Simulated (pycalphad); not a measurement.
Source of the numbers: pycalphad with the COST 507 light-alloy database (1999); pressure 1 atm. No gas phase is included, though pure Li would boil below 1900 K. These are 1990s assessments: newer ones move some temperatures and phases.

Al-2.347Li-23.1Cu (wt.%): equilibrium cooling sequence

| T (K) | phases above | phases below |
|---|---|---|
| 845.9 | LIQUID | FCC_A1 + LIQUID |
| 815.0 | FCC_A1 + LIQUID | ALCULI_T1 + FCC_A1 + LIQUID |
| 805.6 | ALCULI_T1 + FCC_A1 + LIQUID | ALCULI_T1 + ALCULI_TB + FCC_A1 |

Changes were sought between steps of 40 K, so a narrower field can be missed.

Database names, with the compositions (at.%) that they take in these runs: ALCULI_T1: Al 50 Li 25 Cu 25; ALCULI_TB: Al 60 Cu 32 Li 8. FCC_A1 is fcc.
